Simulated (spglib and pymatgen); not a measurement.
Simulated powder pattern, Cu Kα, λ = 1.54184 Å (kinematic, ideal powder, no thermal factors, no anomalous dispersion; the 14 strongest lines at most, above 1 %, up to 2θ = 90°):

| 2θ (°) | I/Imax (%) |
|---|---|
| 13.69 | 13 |
| 22.44 | 100 |
| 26.38 | 19 |
| 27.57 | 11 |
| 31.95 | 54 |
| 34.90 | 15 |
| 39.39 | 45 |
| 45.81 | 36 |
| 51.58 | 25 |
| 56.93 | 12 |
| 61.97 | 27 |
| 71.43 | 12 |
| 75.95 | 14 |
| 89.11 | 16 |

Problem. To which candidate does the pattern belong?
A) Cs2ScTlBr6, Fm-3m (No. 225), a = b = c = 11.7553 Å, α = β = γ = 90.00°
B) Cs2ScTlCl6, Fm-3m (No. 225), a = b = c = 11.2058 Å, α = β = γ = 90.00°
C) Cs2TlSbCl6, Fm-3m (No. 225), a = b = c = 11.4539 Å, α = β = γ = 90.00°
D) Cs2LiTlCl6, Fm-3m (No. 225), a = b = c = 10.6021 Å, α = β = γ = 90.00°

Solution. B, Cs2ScTlCl6, Fm-3m (No. 225), a = b = c = 11.2058 Å, α = β = γ = 90.00°

Other candidates: Cs2LiTlCl6, DFT-relaxed, Materials Project mp-1112999; Cs2TlSbCl6, DFT-relaxed, Materials Project mp-1112003; Cs2ScTlBr6, DFT-relaxed, Materials Project mp-1112493.

Structure: Materials Project mp-1112000, relaxed with DFT. Analysis: spglib and pymatgen, 0.01 Å.
